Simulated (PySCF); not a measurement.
Gas-phase reaction: B₂H₆ + 2 C + 6 CH₂OH ⇌ 2 B(OCH₃)₃ + C₂H₆

Computed with PySCF and rigid-rotor harmonic-oscillator thermochemistry at 1 bar. † marks an energy on the PBE0/def2-TZVP geometry and frequencies. MP2 freezes the core. Open shells (unrestricted): C (multiplicity 3, electronic degeneracy 9), CH₂OH (multiplicity 2); the rest are closed-shell singlets. Spin-orbit splitting is ignored; it lowers the true energy and changes the entropy of C. B3LYP is the form with VWN-RPA correlation. No R ln 2 is added for the mirror-image form of CH₂OH. MP2 isn't extrapolated to the basis-set limit; its ΔH°(298 K) is -3388.4 kJ in def2-SVP and -3324.3 kJ in def2-TZVPP. The harmonic model lacks anharmonicity and excited electronic states, which grow with temperature; levels with a mode under 35 cm⁻¹ are left out. Internal rotation in CH₂OH, B(OCH₃)₃, C₂H₆ is treated as a harmonic vibration of one conformer, which makes the entropy rough.

ΔH° and ΔS° at 298 K: B3LYP/def2-TZVP† -3155 kJ, -968 J/K; HF/def2-TZVP† -2649 kJ, -968 J/K; MP2/def2-SVP† -3388 kJ, -968 J/K; MP2/def2-TZVPP† -3324 kJ, -968 J/K; PBE/def2-TZVP† -3218 kJ, -968 J/K.

### Question
With the heat capacities included, give log10 K (1 bar) at 500, 600, 1200, 1600, 2000 K from B3LYP/def2-TZVP†, HF/def2-TZVP†, MP2/def2-SVP†, MP2/def2-TZVPP†, PBE/def2-TZVP†.

### Answer
```tsv
T (K)	B3LYP/def2-TZVP†	HF/def2-TZVP†	MP2/def2-SVP†	MP2/def2-TZVPP†	PBE/def2-TZVP†
500	278.7	225.9	303.1	296.4	285.3
600	223.6	179.5	243.9	238.3	229.1
1200	85.8	63.8	96.0	93.2	88.5
1600	51.6	35.1	59.2	57.1	53.6
2000	31.2	18.0	37.3	35.6	32.8
```
